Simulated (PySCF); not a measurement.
Zn(Br)(GeH3) (BrGeH₃Zn), SMILES [GeH3][Zn][Br]. Heavy atoms are numbered as in [Zn:1]([Br:2])[GeH3:3]. Hydrogens are named by the atom that carries them.

Coordinates come from a ωB97X-D3(BJ)/def2-SVP optimisation. The structure was generated by enumeration; whether it is a known compound was not checked.

Method: PBE/def2-TZVPD (PySCF).

Mulliken values depend strongly on the basis, most of all with diffuse functions as here. ESP charges are fitted to the potential on shells at 1.4 to 2.0 van der Waals radii. Atomic charges (e), one atom of each kind:

```csv
atom,Mulliken,meta-Löwdin,ESP fit,IAO
Zn1,-0.15,0.98,0.42,?
Br2,-0.11,-0.64,-0.30,?
Ge3 (GeH3),0.18,-0.28,-0.12,?
H on Ge3,0.03,-0.02,0.00,?
```

What belongs in the gaps? (An estimate is asked for; the answer gives what the named calculation found.)


- Zn1, IAO: 1.09
- Br2, IAO: -0.70
- Ge3 (GeH3), IAO: -0.26
- H on Ge3, IAO: -0.05
